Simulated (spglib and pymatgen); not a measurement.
Sn$_{3}$Ru$_{2}$: one structure

Space group P-4c2 (No. 116); a = 6.204 Å, b = 6.204 Å, c = 9.978 Å, α = 90.00°, β = 90.00°, γ = 90.00°

| atom | site | symmetry | x | y | z |
|---|---|---|---|---|---|
| Sn | 8j | 1 | 0.2216 | 0.3419 | 0.0841 |
| Sn | 4f | ..2 | 0.1794 | 0.1794 | 0.7500 |
| Ru | 4i | 2.. | 0.5000 | 0.0000 | 0.1239 |
| Ru | 2c | -4.. | 0.0000 | 0.0000 | 0.0000 |
| Ru | 2b | 2.22 | 0.5000 | 0.5000 | 0.2500 |

Problem. Compute the powder pattern for Ag Kα radiation (λ = 0.560885 Å).

Solution. Simulated powder pattern, Ag Kα, λ = 0.560885 Å (kinematic, ideal powder, no thermal factors, no anomalous dispersion; the 30 strongest lines at most, above 1 %, up to 2θ = 30°):

| 2θ (°) | I/Imax (%) | hkl |
|---|---|---|
| 12.04 | 70 | (211) |
| 12.15 | 100 | (113) |
| 13.28 | 98 | (212) |
| 13.92 | 8.5 | (104) |
| 14.69 | 42 | (220) |
| 14.86 | 39 | (114) |
| 15.04 | 8.0 | (221) |
| 16.75 | 8.1 | (311) |
| 16.88 | 61 | (302) |
| 17.39 | 6.5 | (214) |
| 19.04 | 7.4 | (321) |
| 19.11 | 5.8 | (313) |
| 19.42 | 10 | (006) |
| 19.94 | 17 | (215) |
| 20.29 | 13 | (304) |
| 20.96 | 8.2 | (314) |
| 21.73 | 14 | (411) |
| 22.06 | 12 | (206) |
| 22.68 | 7.0 | (216) |
| 22.84 | 10 | (324) |
| 23.32 | 12 | (420) |
| 23.55 | 7.6 | (421) |
| 25.56 | 8.0 | (217) |
| 25.69 | 19 | (334) |
| 26.85 | 5.8 | (511) |
| 26.93 | 9.7 | (432)+(502) |
| 27.00 | 7.1 | (415) |
| 28.93 | 9.2 | (522) |
| 29.11 | 7.4 | (416) |
| 29.72 | 13 | (514) |

The structure is the DFT-relaxed one (GGA, GGA+U or r2SCAN) of Materials Project entry mp-680677. By spglib and pymatgen, symprec 0.01 Å.
